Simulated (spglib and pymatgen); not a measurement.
```yaml
crystal:
  lattice:
    - [0.00000, 3.88035, 3.88035]
    - [3.88035, 0.00000, 3.88035]
    - [3.88035, 3.88035, 0.00000]
  atoms:
    - { symbol: K, position: [0.75000, 0.75000, 0.75000] }
    - { symbol: K, position: [0.25000, 0.25000, 0.25000] }
    - { symbol: Li, position: [0.50000, 0.50000, 0.50000] }
    - { symbol: Al, position: [0.00000, 0.00000, 0.00000] }
    - { symbol: H, position: [0.77211, 0.22789, 0.22789] }
    - { symbol: H, position: [0.22789, 0.77211, 0.77211] }
    - { symbol: H, position: [0.22789, 0.77211, 0.22789] }
    - { symbol: H, position: [0.77211, 0.22789, 0.77211] }
    - { symbol: H, position: [0.22789, 0.22789, 0.77211] }
    - { symbol: H, position: [0.77211, 0.77211, 0.22789] }
```

**Question.** Give the reciprocal lattice vectors (with 2π) and the volume of the Brillouin zone.

**Answer.** rows in 1/Å:
```
-0.8096   0.8096   0.8096
 0.8096  -0.8096   0.8096
 0.8096   0.8096  -0.8096
```

Zone volume 2.123 Å⁻³.

**Question.** How many irreducible k-points remain of a Γ-centred 5×5×5 mesh, with time reversal?

**Answer.** 10 of 125.

**Question.** Which high-symmetry points and path would a band plot use?

**Answer.** One answer among several that fit: the path of Hinuma et al. (seekpath, lattice type cF2): Γ–X, X–U, K–Γ, Γ–L, L–W, W–X.

```csv
point,k1,k2,k3
Γ,0.0000,0.0000,0.0000
X,0.5000,0.0000,0.5000
U,0.6250,0.2500,0.6250
K,0.3750,0.3750,0.7500
L,0.5000,0.5000,0.5000
W,0.5000,0.2500,0.7500
```

The structure is the DFT-relaxed one (GGA, GGA+U or r2SCAN) of Materials Project entry mp-24411. Analysis: spglib and pymatgen, 0.01 Å.
